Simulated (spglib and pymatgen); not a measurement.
# TbAl₃Cu₂ in P6/mmm

```cif
data_Al3Cu2Tb
_chemical_formula_sum 'Tb1 Al3 Cu2'
_space_group_name_H-M_alt 'P6/mmm'
_space_group_IT_number 191
_space_group_name_Hall '-P 6 2'
_cell_length_a 5.31329
_cell_length_b 5.31329
_cell_length_c 4.02792
_cell_angle_alpha 90.000
_cell_angle_beta 90.000
_cell_angle_gamma 120.000
loop_
_atom_site_label
_atom_site_type_symbol
_atom_site_symmetry_multiplicity
_atom_site_Wyckoff_symbol
_atom_site_fract_x
_atom_site_fract_y
_atom_site_fract_z
_atom_site_occupancy
Tb1 Tb 1 a 0.00000 0.00000 0.00000 1
Al1 Al 3 g 0.50000 0.50000 0.50000 1
Cu1 Cu 2 c 0.33333 0.66667 0.00000 1
```

Q: What layers does a cut along (001) meet, and what is the surface unit cell?

A: Surface mesh 5.313 Å × 5.313 Å, angle 120.0°, area 24.45 Å². The stacking repeats (up to a lateral shift) every 4.028 Å. Layers (atoms within 0.1 Å grouped), per mesh:

```json
[
 {"layer": "1", "height (Å)": "0.00", "atoms": "Al3", "gap to next (Å)": "2.01"},
 {"layer": "2", "height (Å)": "2.01", "atoms": "Cu2 Tb", "gap to next (Å)": "2.01"}
]
```

Coordinates from mp-1208292 of the Materials Project (computed, not measured). (spglib and pymatgen; tolerance 0.01 Å.)
